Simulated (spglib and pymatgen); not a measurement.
**TbSm structure problem**

```
TbSm
1.0
    3.66937     0.00000     0.00000
   -1.83469     3.17777     0.00000
    0.00000     0.00000     5.85700
Tb Sm
1 1
Direct
  0.66667   0.33333   0.00000
  0.00000   0.00000   0.50000
```

Question: Give the reciprocal lattice vectors (with 2π) and the volume of the Brillouin zone.

Answer: rows in 1/Å:
```
1.7123  0.9886  0.0000
0.0000  1.9772  0.0000
0.0000  0.0000  1.0728
```

Zone volume 3.632 Å⁻³.

Question: Reduce the Γ-centred 12×12×4 Monkhorst–Pack mesh by symmetry and time reversal: how many points are left?

Answer: 57 of 576.

Structure: Materials Project mp-1187372, relaxed with DFT. (spglib and pymatgen; tolerance 0.01 Å.)
